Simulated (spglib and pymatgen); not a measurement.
Data:

```
CELL_PARAMETERS angstrom
      0.00000     5.33608     5.33608
      5.33608     0.00000     5.33608
      5.33608     5.33608     0.00000
ATOMIC_POSITIONS crystal
  Y  0.62500 0.12500 0.62500
  Y  0.62500 0.62500 0.62500
  Y  0.12500 0.62500 0.62500
  Y  0.62500 0.62500 0.12500
  Pb 0.12500 0.12500 0.12500
  Pb 0.62500 0.12500 0.12500
  Pb 0.12500 0.12500 0.62500
  Pb 0.12500 0.62500 0.12500
  O  0.77697 0.22303 0.22303
  O  0.47303 0.02697 0.47303
  O  0.22303 0.77697 0.77697
  O  0.02697 0.47303 0.02697
  O  0.22303 0.77697 0.22303
  O  0.47303 0.47303 0.02697
  O  0.77697 0.22303 0.77697
  O  0.02697 0.02697 0.47303
  O  0.22303 0.22303 0.77697
  O  0.02697 0.47303 0.47303
  O  0.77697 0.77697 0.22303
  O  0.47303 0.02697 0.02697
  O  0.50000 0.50000 0.50000
  O  0.75000 0.75000 0.75000
```

Task: Find the space group, the conventional cell and the occupied Wyckoff positions.

Result: Cubic, point group m-3m, Pearson symbol cF88; the primitive cell holds 22 atoms. Sites, in one of the equivalent choices of origin:

Space group Fd-3m, origin choice 1 (No. 227); a = b = c = 10.672 Å, α = β = γ = 90.00°

```csv
atom,site,symmetry,x,y,z
Y,16c,.-3m,0.1250,0.1250,0.1250
Pb,16d,.-3m,0.6250,0.6250,0.6250
O,48f,2.mm,0.0000,0.0000,0.2770
O,8a,-43m,0.0000,0.0000,0.0000
```

The structure is the DFT-relaxed one (GGA, GGA+U or r2SCAN) of Materials Project entry mp-752849. Analysis: spglib and pymatgen, 0.01 Å.
